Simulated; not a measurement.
Job for the program: R-r2SCAN/def2-TZVPP on C2H6BBr (SMILES CCBBr), a point of a torsion scan.

Input for the program:
```yaml
crystal:
  periodic: [false, false, false]
  atoms:
    - {symbol: C, position_ang: [-0.77235350, 0.70935505, -0.07186339]}
    - {symbol: C, position_ang: [-0.30438006, -0.75926903, -0.14626224]}
    - {symbol: B, position_ang: [1.18548145, -0.86284245, 0.36196350]}
    - {symbol: Br, position_ang: [1.53671424, -1.16836287, 2.16439909]}
    - {symbol: H, position_ang: [-0.73641623, 1.07290138, 0.95356681]}
    - {symbol: H, position_ang: [-1.79549821, 0.79527393, -0.42989757]}
    - {symbol: H, position_ang: [-0.13778905, 1.34613656, -0.68505050]}
    - {symbol: H, position_ang: [-0.40711522, -1.08929944, -1.18285016]}
    - {symbol: H, position_ang: [-0.99565067, -1.35678459, 0.45434086]}
    - {symbol: H, position_ang: [2.10154825, -0.69537687, -0.35079486]}
basis:
  gaussian:
    orbitals: def2-TZVPP
hamiltonian:
  xc: {name: r2SCAN}
scf: {lower_state_search: off}
```

It printed:

```
WARN dft: RAYON_NUM_THREADS=1 ignored (pool sized by the plan → 1); use --threads N
Functional definition: r2SCAN
these checks for a lower state are left out or cut short: stability, starts, cluster_reference, orbital_swaps, neighbouring_geometries, increment
integrals: 0.14 GiB planned
1259 factors; their error is unknown
mean field: 1.06 GiB planned
mean field evaluation 1: about -72882.2436 eV, gradient 6.9e1 eV
mean field evaluation 2: about -72861.7735 eV, gradient 1.1e2 eV
mean field evaluation 4: about -72894.0760 eV, gradient 5.5e0 eV
mean field evaluation 8: about -72894.1117 eV, gradient 5.9e-1 eV
mean field evaluation 16: about -72894.1121 eV, gradient 2.1e-5 eV
mean field -72894.11213906 eV, -2678.8092117065 hartree, gradient 1.3e-6 eV, S^2 0.000000; 0 other end points of the search recorded, 0 dependent functions left out
reference -72894.11215084 eV, -2678.8092121396 hartree; 29, 29 occupied and 196, 196 virtual orbitals, 1259 factors
Total energy: -72894.11215084 eV, -2678.8092121396 hartree
Checks for a lower state left out: stability, starts, cluster_reference, orbital_swaps, neighbouring_geometries, increment
```

The run converged.

Cost: roughly 3 core-seconds.
